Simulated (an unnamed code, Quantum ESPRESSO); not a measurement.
# Screening and band shifts of 1T-CaClI, 2 layers, AB stacking, part 2 of 7

How does 1T-CaClI, 2 layers, AB stacking respond to a gate-like field without added charge?

Quantum ESPRESSO 7.5; plane-wave DFT, PBE, GBRV ultrasoft pseudopotentials; geometry and cross-check by the unnamed code with PAW datasets.

So far: The structure; Relaxation with the unnamed code.

### Step 3. Ground state: no field

The zero-field run is the reference. tefield and dipfield are on already, so that all runs share k-points and boundary.

Level of this step: plane-wave DFT, PBE, GBRV ultrasoft pseudopotentials (Quantum ESPRESSO 7.5).

Input file f0.in:

```
&control
  prefix = 'f0'
  outdir = './out'
  pseudo_dir = './pseudo'
  calculation = 'scf'
  tprnfor = .true.
  tefield = .true.
  dipfield = .true.
/
&system
  ibrav = 0
  nat = 6
  ntyp = 3
  ecutwfc = 40
  ecutrho = 200
  occupations = 'smearing'
  smearing = 'fd'
  degauss = 0.004
  edir = 3
  emaxpos = 0.97
  eopreg = 0.04
  eamp = 0.0
/
&electrons
  conv_thr = 1e-09
  mixing_beta = 0.4
  electron_maxstep = 120
  mixing_mode = 'plain'
/
ATOMIC_SPECIES
  I   126.9045  i_pbe_v1.uspp.F.UPF
  Ca  40.0780  ca_pbe_v1.uspp.F.UPF
  Cl  35.4500  cl_pbe_v1.4.uspp.F.UPF
CELL_PARAMETERS angstrom
  4.25924098959971 0.00000000000000 0.00000000000000
  -2.12962049479986 3.68861089783332 -0.00000000000000
  0.00000000000000 -0.00000000000000 26.69550169150000
ATOMIC_POSITIONS crystal
  I   0.666666666667 0.333333333333 0.322306698796
  Ca  -0.000000000000 -0.000000000000 0.393078157437
  Cl  0.333333333333 0.666666666667 0.441166258841
  I   0.000000000000 -0.000000000000 0.559586118880
  Ca  0.333333333333 0.666666666667 0.630134656969
  Cl  0.666666666667 0.333333333333 0.678841045977
K_POINTS automatic
  6 6 1 0 0 0
```

Started as:

```
> OMP_NUM_THREADS=1 mpirun -n 4 pw.x -nk 2 -in f0.in > f0.out
```

Output:

```text
Program PWSCF v.7.5 starts
[citation notice left out]

     Parallel version (MPI & OpenMP), running on       4 processor cores
     Number of MPI processes:                 4
     Threads/MPI process:                     1

     MPI processes distributed on     1 nodes
[...]
Current dimensions of program PWSCF are:
     Max number of different atomic species (ntypx) = 10
     Max number of k-points (npk) =  40000
     Max angular momentum in pseudopotentials (lmaxx) =  4
     Presently no symmetry can be used with electric field

     K-points division:     npool     =       2
     R & G space division:  proc/nbgrp/npool/nimage =       2
     Subspace diagonalization in iterative solution of the eigenvalue problem:
     a serial algorithm will be used

     Parallelization info
     --------------------
     sticks:   dense  smooth     PW     G-vecs:    dense   smooth      PW
     Min         444     360    111                67448    48341    8535
     Max         445     361    112                67467    48342    8542
     Sum         889     721    223               134915    96683   17077

     Using Slab Decomposition

     bravais-lattice index     =            0
     lattice parameter (alat)  =       8.0488  a.u.
     unit-cell volume          =    2830.2822 (a.u.)^3
     number of atoms/cell      =            6
     number of atomic types    =            3
     number of electrons       =        48.00
     number of Kohn-Sham states=           29
     kinetic-energy cutoff     =      40.0000  Ry
     charge density cutoff     =     200.0000  Ry
     scf convergence threshold =      1.0E-09
     mixing beta               =       0.4000
     number of iterations used =            8  plain     mixing
     Exchange-correlation=  SLA  PW   PBX  PBC
                           (   1   4   3   4   0   0   0)

     celldm(1)=   8.048799  celldm(2)=   0.000000  celldm(3)=   0.000000
     celldm(4)=   0.000000  celldm(5)=   0.000000  celldm(6)=   0.000000

     crystal axes: (cart. coord. in units of alat)
               a(1) = (   1.000000   0.000000   0.000000 )
               a(2) = (  -0.500000   0.866025  -0.000000 )
               a(3) = (   0.000000  -0.000000   6.267666 )

     reciprocal axes: (cart. coord. in units 2 pi/alat)
               b(1) = (  1.000000  0.577350  0.000000 )
               b(2) = ( -0.000000  1.154701  0.000000 )
               b(3) = ( -0.000000  0.000000  0.159549 )

     PseudoPot. # 1 for I  read from file:
     ./pseudo/i_pbe_v1.uspp.F.UPF
     Pseudo is Ultrasoft + core correction, Zval =  7.0
     Generated by new atomic code, or converted to UPF format
     Using radial grid of  893 points,  6 beta functions with:
                l(1) =   0
                l(2) =   0
                l(3) =   1
                l(4) =   1
                l(5) =   2
                l(6) =   2
     Q(r) pseudized with  8 coefficients,  rinner =    1.500   1.500   1.500
                                                       1.500   1.500

     PseudoPot. # 2 for Ca read from file:
     ./pseudo/ca_pbe_v1.uspp.F.UPF
     Pseudo is Ultrasoft + core correction, Zval = 10.0
     Generated by new atomic code, or converted to UPF format
     Using radial grid of  845 points,  6 beta functions with:
                l(1) =   0
                l(2) =   0
                l(3) =   1
                l(4) =   1
                l(5) =   2
                l(6) =   2
     Q(r) pseudized with  8 coefficients,  rinner =    1.500   1.500   1.500
                                                       1.500   1.500

     PseudoPot. # 3 for Cl read from file:
     ./pseudo/cl_pbe_v1.4.uspp.F.UPF
     Pseudo is Ultrasoft + core correction, Zval =  7.0
     Generated by new atomic code, or converted to UPF format
     Using radial grid of  909 points,  6 beta functions with:
                l(1) =   0
                l(2) =   0
                l(3) =   1
                l(4) =   1
                l(5) =   2
                l(6) =   2
     Q(r) pseudized with  8 coefficients,  rinner =    1.300   1.300   1.300
                                                       1.300   1.300

     atomic species   valence    mass     pseudopotential
     I                 7.00   126.90450     I ( 1.00)
     Ca               10.00    40.07800     Ca( 1.00)
     Cl                7.00    35.45000     Cl( 1.00)

     No symmetry found

   Cartesian axes

     site n.     atom                  positions (alat units)
         1        I      tau(   1) = (   0.5000000   0.2886751   2.0201109  )
         2        Ca     tau(   2) = (   0.0000000  -0.0000000   2.4636828  )
         3        Cl     tau(   3) = (  -0.0000000   0.5773503   2.7650829  )
         4        I      tau(   4) = (   0.0000000   0.0000000   3.5072991  )
         5        Ca     tau(   5) = (  -0.0000000   0.5773503   3.9494738  )
         6        Cl     tau(   6) = (   0.5000000   0.2886751   4.2547492  )

     number of k points=    20  Fermi-Dirac smearing, width (Ry)=  0.0040
                       cart. coord. in units 2pi/alat
        k(    1) = (   0.0000000   0.0000000   0.0000000), wk =   0.0555556
        k(    2) = (   0.0000000   0.1924501   0.0000000), wk =   0.1111111
        k(    3) = (   0.0000000   0.3849002   0.0000000), wk =   0.1111111
        k(    4) = (   0.0000000  -0.5773503   0.0000000), wk =   0.0555556
        k(    5) = (   0.1666667   0.0962250   0.0000000), wk =   0.1111111
        k(    6) = (   0.1666667   0.2886751   0.0000000), wk =   0.1111111
        k(    7) = (   0.1666667   0.4811252   0.0000000), wk =   0.1111111
        k(    8) = (   0.1666667  -0.4811252   0.0000000), wk =   0.1111111
        k(    9) = (   0.1666667  -0.2886751   0.0000000), wk =   0.1111111
        k(   10) = (   0.1666667  -0.0962250   0.0000000), wk =   0.1111111
[...]
k(   20) = (  -0.5000000  -0.8660254   0.0000000), wk =   0.0555556

     Dense  grid:   134915 G-vectors     FFT dimensions: (  40,  40, 240)

     Smooth grid:    96683 G-vectors     FFT dimensions: (  36,  36, 216)

     Check: negative core charge=   -0.000002

     Initial potential from superposition of free atoms

     starting charge      47.9889, renormalised to      48.0000

     negative rho (up, down):  3.021E-02 0.000E+00

     Adding external electric field

     Computed dipole along edir(3) :
        Dipole                0.0029 Ry au,          0.0074 Debye
[...]
negative rho (up, down):  2.997E-02 0.000E+00

[...]
Dipole                0.1396 Ry au,          0.3548 Debye
[...]
total energy              =    -348.61458081 Ry
     estimated scf accuracy    <       0.00284206 Ry

     iteration #  4     ecut=    40.00 Ry     beta= 0.40
[...]
negative rho (up, down):  2.964E-02 0.000E+00

[...]
Dipole                0.1623 Ry au,          0.4125 Debye
[...]
total energy              =    -348.61522405 Ry
     estimated scf accuracy    <       0.00074691 Ry

     iteration #  5     ecut=    40.00 Ry     beta= 0.40
[...]
negative rho (up, down):  2.963E-02 0.000E+00

[...]
Dipole                0.1664 Ry au,          0.4230 Debye
[...]
total energy              =    -348.61533218 Ry
     estimated scf accuracy    <       0.00005560 Ry

     iteration #  6     ecut=    40.00 Ry     beta= 0.40
[...]
negative rho (up, down):  2.958E-02 0.000E+00

[...]
Dipole                0.1680 Ry au,          0.4271 Debye
[...]
total energy              =    -348.61534710 Ry
     estimated scf accuracy    <       0.00000995 Ry

     iteration #  7     ecut=    40.00 Ry     beta= 0.40
[...]
negative rho (up, down):  2.957E-02 0.000E+00

[...]
Dipole                0.1667 Ry au,          0.4237 Debye
[...]
total energy              =    -348.61535203 Ry
     estimated scf accuracy    <       0.00000342 Ry

     iteration #  8     ecut=    40.00 Ry     beta= 0.40
[...]
negative rho (up, down):  2.957E-02 0.000E+00

[...]
Dipole                0.1659 Ry au,          0.4216 Debye
[...]
total energy              =    -348.61535248 Ry
     estimated scf accuracy    <       0.00000053 Ry

     iteration #  9     ecut=    40.00 Ry     beta= 0.40
[...]
negative rho (up, down):  2.956E-02 0.000E+00

[...]
Dipole                0.1660 Ry au,          0.4219 Debye
[...]
total energy              =    -348.61535273 Ry
     estimated scf accuracy    <       0.00000014 Ry

     iteration # 10     ecut=    40.00 Ry     beta= 0.40
[...]
negative rho (up, down):  2.956E-02 0.000E+00

[...]
Dipole                0.1661 Ry au,          0.4221 Debye
[...]
total energy              =    -348.61535278 Ry
     estimated scf accuracy    <          6.3E-09 Ry

     iteration # 11     ecut=    40.00 Ry     beta= 0.40
[...]
negative rho (up, down):  2.956E-02 0.000E+00

[...]
Dipole                0.1660 Ry au,          0.4220 Debye
[...]
total energy              =    -348.61535278 Ry
     estimated scf accuracy    <          2.4E-09 Ry

     iteration # 12     ecut=    40.00 Ry     beta= 0.40
[...]
negative rho (up, down):  2.956E-02 0.000E+00

[...]
Dipole                0.1661 Ry au,          0.4221 Debye
[...]
End of self-consistent calculation

          k = 0.0000 0.0000 0.0000 ( 12059 PWs)   bands (ev):

   -41.9019 -41.3356 -22.9456 -22.8877 -22.8877 -22.3809 -22.3223 -22.3223
   -16.3983 -15.8974 -13.2654 -12.6646  -5.1001  -4.6412  -4.6412  -4.5620
    -4.1484  -4.1484  -3.1951  -2.5008  -2.1602  -2.1602  -1.5601  -1.5601
     2.2429   2.5084   2.5085   2.5696   3.0605

          k = 0.0000 0.1925 0.0000 ( 12038 PWs)   bands (ev):

   -41.9010 -41.3347 -22.9405 -22.9082 -22.8914 -22.3759 -22.3430 -22.3260
   -16.3668 -15.8647 -13.1955 -12.5940  -5.0273  -4.8221  -4.6501  -4.5016
    -4.3719  -4.1588  -3.0702  -2.7823  -2.5268  -2.3150  -2.1523  -1.7171
     2.2171   2.6856   2.7444   2.7793   2.9323

          k = 0.0000 0.3849 0.0000 ( 12114 PWs)   bands (ev):

   -41.8991 -41.3328 -22.9534 -22.9251 -22.8987 -22.3894 -22.3600 -22.3334
   -16.3070 -15.8024 -13.0424 -12.4393  -5.2541  -4.8074  -4.7406  -4.6713
    -4.3878  -4.1834  -3.6164  -3.1615  -2.9534  -2.5796  -2.4667  -1.9874
     1.8899   2.4635   3.0578   3.2819   3.4904

          k = 0.0000-0.5774 0.0000 ( 12110 PWs)   bands (ev):

   -41.8982 -41.3319 -22.9730 -22.9201 -22.9024 -22.4092 -22.3551 -22.3371
   -16.2787 -15.7728 -12.9583 -12.3542  -5.4328  -4.9610  -4.7781  -4.6835
    -4.3333  -4.1976  -3.8734  -3.3349  -3.0801  -2.6950  -2.4920  -2.1059
     1.7399   2.3352   3.3284   3.5597   3.7615

          k = 0.1667 0.0962 0.0000 ( 12038 PWs)   bands (ev):

   -41.9010 -41.3347 -22.9405 -22.9082 -22.8914 -22.3759 -22.3430 -22.3260
   -16.3668 -15.8647 -13.1955 -12.5940  -5.0273  -4.8221  -4.6501  -4.5016
    -4.3719  -4.1588  -3.0702  -2.7823  -2.5268  -2.3150  -2.1523  -1.7171
     2.2171   2.6856   2.7444   2.7793   2.9322

          k = 0.1667 0.2887 0.0000 ( 12086 PWs)   bands (ev):

   -41.8996 -41.3333 -22.9406 -22.9270 -22.9006 -22.3765 -22.3617 -22.3353
   -16.3215 -15.8176 -13.0827 -12.4800  -5.1292  -4.8097  -4.7008  -4.6268
    -4.4153  -4.2214  -3.3853  -3.0168  -2.8416  -2.6731  -2.4163  -2.0701
     2.2725   2.6285   2.8279   3.1745   3.2015

[...]
the Fermi energy is    -0.0772 ev

!    total energy              =    -348.61535278 Ry
     estimated scf accuracy    <          1.7E-10 Ry
     smearing contrib. (-TS)   =      -0.00000000 Ry
     internal energy E=F+TS    =    -348.61535278 Ry

     The total energy is F=E-TS. E is the sum of the following terms:
     one-electron contribution =   -1437.64498751 Ry
     hartree contribution      =     724.01171750 Ry
     xc contribution           =    -139.71477596 Ry
     ewald contribution        =     504.73257076 Ry
     electric field correction =       0.00012243 Ry

     convergence has been achieved in  12 iterations

     negative rho (up, down):  2.956E-02 0.000E+00

     Forces acting on atoms (cartesian axes, Ry/au):

     atom    1 type  1   force =     0.00000010    0.00000002   -0.00326756
     atom    2 type  2   force =    -0.00000014    0.00000016   -0.00144407
     atom    3 type  3   force =     0.00000003    0.00000003   -0.00029574
     atom    4 type  1   force =     0.00000010    0.00000001    0.00095707
     atom    5 type  2   force =    -0.00000014   -0.00000017    0.00165790
     atom    6 type  3   force =     0.00000005   -0.00000004    0.00239239

     Total force =     0.004716     Total SCF correction =     0.000028

[...]
=------------------------------------------------------------------------------=
   JOB DONE.
=------------------------------------------------------------------------------=
[key lines of the parts left out:]
Dipole field          0.0007 Ry au,
```

Numbers from this step:

```
free energy                          : -4743.1535 eV
Fermi energy                         : -0.0772 eV
dipole along the normal              : 0.08788 e·Å
valence top, on the run's zero       : -1.560 eV
conduction bottom, on the run's zero : 1.740 eV
gap by band count                    : 3.300 eV
```

The run needed 12 iterations to bring the estimated error under 1e-09 Ry; the largest force on any atom, held or free, is 0.08 eV/Å.

### Step 4. Electrostatic potential

The vacuum level is read from the electrostatic potential (plot_num = 11), averaged over planes.

Input file f0.pot.in:

```
&inputpp
  prefix = 'f0'
  outdir = './out'
  filplot = 'f0.pot.dat'
  plot_num = 11
/
```

Started as:

```
> OMP_NUM_THREADS=1 mpirun -n 4 pp.x -in f0.pot.in > f0.pot.out
```

Read from the output:

```
slope of the potential above                                          : 8.25e-6 eV/Å
upper vacuum line continued to the top atoms, over the valence top    : 5.613 eV
slope of the potential below                                          : -1.45e-5 eV/Å
lower vacuum line continued to the bottom atoms, over the valence top : 6.625 eV
vacuum level at the upper face over the valence top of the mesh       : 5.613 eV
vacuum level at the lower face over the valence top of the mesh       : 6.625 eV
```

The vacuum is flat to 0.1 meV/Å, so its level is well defined. Inside the slab the curve depends on the local part of the pseudopotentials; only the vacuum level has a meaning of its own.

[end of part 2 of 7]

[Logs are printed without paths, hosts, clocks, repeated set-up lines and the standing remarks that a program may print on its own settings, such as how far it seeks lower states.]

[Hosts, paths, dates, database ids (printed as entryN), source tags and the programs' standing remarks are cut or masked in the printed files.]

[Maps of the electrostatic potential energy from the unnamed code leave out the sawtooth potential of an applied field or a dipole correction, so their vacuum need not be flat; planar profiles and work functions include it.]
